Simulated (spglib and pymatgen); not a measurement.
## Lu₂ZnS₄: one structure

This cell was written in a non-standard basis with a shifted origin.

```xyz
28
Lattice="-1.2405 14.5632 -7.6283 -8.6950 -1.6542 -4.3874 3.3028 -0.1343 6.9246" Properties=species:S:1:pos:R:3 pbc="T T T"
Lu     0.7206     3.0058     1.2174
Lu     1.7211    10.2101     0.8799
Lu    -3.2747    13.7336    -7.2970
Lu    -2.6545     6.4520    -3.4829
Lu    -1.0031     6.3849    -0.0206
Lu    -6.0296     9.8983    -8.1831
Lu    -1.6233    13.6665    -3.8347
Lu    -3.7273     2.5597    -0.9211
S      1.3187     5.6112     0.9827
S     -8.4842    10.3204    -9.2161
S     -3.3249     7.1586    -1.0238
S     -5.5198     0.9295    -2.1371
S     -3.9354     0.8650     1.1846
S     -0.2896     8.9467    -0.3975
S     -6.7658    10.2505    -5.6132
S     -5.2370    12.4061    -8.5125
S     -3.4351     3.8929    -3.2465
S     -1.7166     3.8230     0.3564
S     -8.9104     4.3153    -6.9174
S     -5.0936     6.9346    -4.4358
S     -3.3460    12.1662    -5.1678
S     -0.0720     0.4979     1.5468
S      1.3398     0.6035     5.1267
S     -1.8739     9.0112    -3.7192
Zn    -5.3085    11.4900    -4.2449
Zn     0.0927     8.3174    -2.6314
Zn    -5.4017     4.5867    -4.3344
Zn    -5.3928    -0.3744    -0.1836
```

**Question.** Reduce this cell to its standard setting and name the space group.

**Answer.** Orthorhombic, point group mmm, Pearson symbol oP28; the primitive cell holds 28 atoms. Sites, in one of the equivalent choices of origin:

Space group Pnma (No. 62); a = 13.200 Å, b = 7.673 Å, c = 6.222 Å, α = β = γ = 90.00°

| atom | site | symmetry | x | y | z |
|---|---|---|---|---|---|
| Lu | 4a | -1 | 0.0000 | 0.0000 | 0.0000 |
| Lu | 4c | .m. | 0.2349 | 0.7500 | 0.4972 |
| Zn | 4c | .m. | 0.0918 | 0.2500 | 0.4130 |
| S | 8d | 1 | 0.1683 | 0.0102 | 0.2425 |
| S | 4c | .m. | 0.4284 | 0.2500 | 0.2450 |
| S | 4c | .m. | 0.0899 | 0.2500 | 0.7781 |

Coordinates from mp-18332 of the Materials Project (computed, not measured). By spglib and pymatgen, symprec 0.01 Å.
